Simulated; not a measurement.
Output of an unnamed-code run (abridged):

```
WARN output.stress: scf.convergence.dr2_threshold = 1e-7 eV (the SCF's general default) is looser than the 1e-9 eV advised for a printed stress (1e-10 eV for …
WARN output.stress: scf.exx.energy_threshold = 1e-6 eV is looser than the 1e-7 eV advised for a stress under a hybrid functional (1e-8 eV for each atom of the …
WARN dft: RAYON_NUM_THREADS=1 ignored (pool sized by the plan → 1); use --threads N
Pseudopotentials: kind: paw
Pseudopotential: Na, paw, valence charge 9
Pseudopotential: Li, paw, valence charge 3
Pseudopotential: Tl, paw, valence charge 13
Pseudopotential: Cl, paw, valence charge 7
davidson cushion auto → on  (no smearing: the cushion is to keep the highest requested band from converging to the state above it …
Crystal: 10 atoms, lattice volume = 258.068 Å³
Basis set: ecut = 420 eV, 5029 PW (Γ), exchange–correlation on 96×96×96 points (8 copies of the dense FFT grid, shifted against one another)
Bands: 48, of which v1, the nominal top of the filled ones, is band 38 counted from 1 (37 counted from 0)
Symmetry: 1 space group operations
Space group: P1 (ITA 1), of the structure as read, at distance tolerance 6.4e-5 Å
k-points: 8
PAW frozen core: Na, regenerated for the run's functional, and the local potential with it
PAW frozen core: Tl, regenerated for the run's functional, and the local potential with it
PAW frozen core: Cl, regenerated for the run's functional, and the local potential with it
Initial density: superposition of atomic densities (neutral atoms: chi_scale 0, normalization atom), corrected by the library's trained network
Initial wavefunctions: pseudopotential atomic-orbital guess
Eigensolver: davidson
Functional: x = pbe(κ = 0.804, μ = 0.2195149727645171), c = pbe(β = 0.06672455060314922), warm-up for x = pbe(κ = 0.804, μ = 0.2195149727645171) + 0.25 (exact − pbe) at short range (hse, ω = 0.20786987370883472 Å⁻¹), c = pbe(β = [...]
   [... inner SCF lines left out ...]
SCF 1 stopped early in 3 iterations: F = -21110.783837 eV  dr2 = 1.28e-4
Functional: x = pbe(κ = 0.804, μ = 0.2195149727645171) + 0.25 (exact − pbe) at short range (hse, ω = 0.20786987370883472 Å⁻¹), c = pbe(β = 0.06672455060314922); HSE06 as pw.x's `hse` composes it (authors' and Libxc's form: `xc: wpbeh`)
Exchange kernel: α = 0.2500, screened, ω = 0.2079 Å⁻¹, Wigner–Seitz truncation, v(0) = 1005.7318 eV·Å³, q-mesh 2×2×2, nearest image of the exchange supercell L = 14.29 Å, pair-density grid 27×27×27, without the augmentation charges, whose exchange [...]
SCF 2 stopped early in 6 iterations: F = -21119.092541 eV  dr2 = 3.91e-6
hybrid outer 1: dexx = +1.883e-2 eV, tail = 2.70e-5 eV
Exchange kernel: α = 0.2500, screened, ω = 0.2079 Å⁻¹, Wigner–Seitz truncation, v(0) = 1005.7318 eV·Å³, q-mesh 2×2×2, nearest image of the exchange supercell L = 14.29 Å, pair-density grid 27×27×27, without the augmentation charges, whose exchange [...]
SCF 3 converged in 4 iterations: F = -21119.092112 eV  dr2 = 2.06e-9
hybrid outer 2: dexx = +3.495e-7 eV, tail = 9.26e-9 eV, Δε = 2.38e-3 eV (about 5.37e-5 eV left of the loop's levels), ΔF = 6.57e-3 eV/Å (tail 6.18e-4)
hybrid SCF converged: 2 outer / 10 inner (+3 warm-up), last move |dexx| = 3.50e-7 eV, tail = 9.26e-9 eV
Stability not checked (fock_operator)
Free energy (F): -21119.092112 eV
Frozen-core exchange: fock
Harris-Foulkes:  -21119.092112 eV  (|F-HF|=1.08e-9)
Internal energy: -21119.092112 eV  (E = F + TS)
E sigma→0 (E₀):  -21119.092112 eV
Fermi energy:    0.585945 eV
--- Per-component energies (eV) ---
  E_band       = -900.358312
  E_kinetic    = 1574.159996
  E_local      = -5732.226646  (includes V_loc(G=0)·N_el)
  E_nonlocal   = 685.471184
  E_hartree    = 2036.029555
  E_xc         = -768.690129
  E_vxc        = -785.601942  (∫ρ·V_xc dr)
  E_exx        = -217.234782  (= α·E_x^exact, valence–valence)
  E_paw        = -14661.288325  (= ΣΔE_a)
  E_vpaw       = -279.751614  (= ΣTr[D̂ρ^β])
  E_aug_tail   = 0.000546  (compensation charges beyond the density's cutoff)
  E_ewald      = -4035.082718
  E_core_change = -0.230795  (= ΣΔE_core)
  E_smearing   = -0.000000  (= −TS)
  E_closure    = 0.000002  (closes the sum)
  Σ components = -21119.092112   (vs F -21119.092112, Δ=-3.64e-12)
--- Forces (eV/Å), atoms counted from 1 ---
  atom   1  Na    -0.07764011     0.01085268     0.06338255
  atom   2  Na    -0.01175386     0.00925155     0.03059441
  atom   3  Li    -0.02356297    -0.01905656     0.05737803
  atom   4  Tl    -0.24697890     0.13048291     0.06201822
  atom   5  Cl     0.38556849    -0.06951407     0.06854790
  atom   6  Cl     0.28465445     0.07148987    -0.00662664
  atom   7  Cl    -0.04478435     0.06638598     0.04889948
  atom   8  Cl    -0.10980577    -0.20111781     0.00991329
  atom   9  Cl    -0.04356598     0.02380548    -0.14968774
  atom  10  Cl    -0.11216877    -0.02258700    -0.18439883
  max |Σ_I F_I| component: 3.78e-5 eV/Å
--- Stress (GPa, compression-positive) ---
        0.501793      -0.012304       0.051470
       -0.012304       0.673313       0.010473
        0.051470       0.010473       0.445685
  P = ⅓ Tr σ = 0.5403 GPa (5.403 kbar)
  The stress holds the Pulay correction. Without it, at fixed plane waves, as pw.x and ABINIT print it: P = 0.5286 GPa
--- Band table (eV; the first three rows and the last of 8) ---
  k-point 0: bands = ["-54.0249", "-54.0186", "-46.1251", "-24.1843", "-24.1840", "-24.1830", "-24.1786", "-24.1771", "-24.1768", "-14.3819", "-13.8026", "-13.7185", "-13.7011", "-13.6252", "-13.6152", "-10.2727", "-10.2703", "-10.2604", "-10.0680", [...]
  k-point 1: bands = ["-54.0249", "-54.0186", "-46.1251", "-24.1843", "-24.1840", "-24.1830", "-24.1786", "-24.1771", "-24.1768", "-14.1741", "-13.9279", "-13.8871", "-13.8192", "-13.5524", "-13.4911", "-10.2720", "-10.2697", "-10.2599", "-10.1239", [...]
  k-point 2: bands = ["-54.0249", "-54.0186", "-46.1251", "-24.1843", "-24.1840", "-24.1830", "-24.1786", "-24.1771", "-24.1768", "-14.1840", "-13.9162", "-13.8844", "-13.8126", "-13.5575", "-13.4983", "-10.2720", "-10.2697", "-10.2595", "-10.1231", [...]
  k-point 7: bands = ["-54.0249", "-54.0186", "-46.1251", "-24.1843", "-24.1840", "-24.1830", "-24.1786", "-24.1771", "-24.1768", "-14.1866", "-13.9196", "-13.8802", "-13.8051", "-13.5626", "-13.4992", "-10.2720", "-10.2695", "-10.2595", "-10.1224", [...]
```

The structure:

```
CELL_PARAMETERS angstrom
      0.00000     5.05322     5.05322
      5.05322     0.00000     5.05322
      5.05322     5.05322     0.00000
ATOMIC_POSITIONS crystal
  Na 0.76406 0.74696 0.74452
  Na 0.24907 0.25762 0.24719
  Li 0.50361 0.49457 0.49807
  Tl 0.00214 0.99960 0.99644
  Cl 0.73780 0.24749 0.24921
  Cl 0.25164 0.73646 0.74879
  Cl 0.23800 0.75840 0.26247
  Cl 0.75394 0.25139 0.74614
  Cl 0.25297 0.25771 0.74695
  Cl 0.74677 0.74980 0.26023
```

Problem. Write an input that gives this output.

Solution. Other spellings and defaults could give the same log, and not every line can be read from it. The input that was run (DFT, HSE06, plane waves, default PAW files made with PBE):

Input for the unnamed code:
```yaml
# Na2LiTlCl6
crystal:
  lattice:
    - [0.000000, 5.053220, 5.053220]
    - [5.053220, 0.000000, 5.053220]
    - [5.053220, 5.053220, 0.000000]
  atoms:
    - { symbol: Na, position: [0.764058, 0.746957, 0.744516] }
    - { symbol: Na, position: [0.249066, 0.257619, 0.247187] }
    - { symbol: Li, position: [0.503613, 0.494575, 0.498067] }
    - { symbol: Tl, position: [0.002140, -0.000400, -0.003558] }
    - { symbol: Cl, position: [0.737800, 0.247494, 0.249206] }
    - { symbol: Cl, position: [0.251639, 0.736458, 0.748792] }
    - { symbol: Cl, position: [0.238000, 0.758404, 0.262467] }
    - { symbol: Cl, position: [0.753937, 0.251387, 0.746141] }
    - { symbol: Cl, position: [0.252973, 0.257709, 0.746952] }
    - { symbol: Cl, position: [0.746774, 0.749796, 0.260230] }
basis:
  ecutwfc: 420.0 eV
kpoints:
  mp_grid:
    grid: [2, 2, 2]
hamiltonian:
  xc: hse06
  pseudopotentials:
    kind: paw
scf:
  occupations:
    method: fixed
output:
  forces: true
  eigenvalues: true
  stress: true
```

The starting cell comes from a database of computed structures (which also holds hypothetical and non-ambient phases and stackings), without a prior relaxation at this level. Its atoms were displaced at random from the sites of space group no. 225. Spin-orbit coupling is off. The unnamed code's pressure includes its estimate of the finite-basis (Pulay) stress.

The unnamed code is a program for electronic structure.
